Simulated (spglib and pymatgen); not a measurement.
Simulated powder pattern, Co Kα, λ = 1.79026 Å (kinematic, ideal powder, no thermal factors, no anomalous dispersion; the 14 strongest lines at most, above 1 %, up to 2θ = 90°):

```json
[
 {"2θ (°)": "15.23", "I/Imax (%)": "24"},
 {"2θ (°)": "16.15", "I/Imax (%)": "52"},
 {"2θ (°)": "19.17", "I/Imax (%)": "13"},
 {"2θ (°)": "23.67", "I/Imax (%)": "62"},
 {"2θ (°)": "28.18", "I/Imax (%)": "11"},
 {"2θ (°)": "29.72", "I/Imax (%)": "43"},
 {"2θ (°)": "31.35", "I/Imax (%)": "43"},
 {"2θ (°)": "33.48", "I/Imax (%)": "100"},
 {"2θ (°)": "35.39", "I/Imax (%)": "20"},
 {"2θ (°)": "38.90", "I/Imax (%)": "25"},
 {"2θ (°)": "42.32", "I/Imax (%)": "26"},
 {"2θ (°)": "45.14", "I/Imax (%)": "10"},
 {"2θ (°)": "48.66", "I/Imax (%)": "22"},
 {"2θ (°)": "60.96", "I/Imax (%)": "11"}
]
```

To which candidate does the pattern belong?
A) Cd2PO4F, C2/c (No. 15), a = 14.1659 Å, b = 6.8123 Å, c = 10.7333 Å, α = γ = 90.00°, β = 121.39°
B) CdCo(PO3)4, C2/c (No. 15), a = 12.2170 Å, b = 8.6771 Å, c = 10.1226 Å, α = γ = 90.00°, β = 118.33°
C) CaCo(PO3)4, C2/c (No. 15), a = 12.2487 Å, b = 8.7661 Å, c = 10.2224 Å, α = γ = 90.00°, β = 117.97°
D) CdNi(PO3)4, C2/c (No. 15), a = 11.9408 Å, b = 8.5975 Å, c = 9.7309 Å, α = γ = 90.00°, β = 117.90°

B, CdCo(PO3)4, C2/c (No. 15), a = 12.2170 Å, b = 8.6771 Å, c = 10.1226 Å, α = γ = 90.00°, β = 118.33°

Other candidates: Cd2PO4F, DFT-relaxed, Materials Project mp-557910; CaCo(PO3)4, DFT-relaxed, Materials Project mp-1045787; CdNi(PO3)4, DFT-relaxed, Materials Project mp-1213935.

The structure is the DFT-relaxed one (GGA, GGA+U or r2SCAN) of Materials Project entry mp-1213911. By spglib and pymatgen, symprec 0.01 Å.
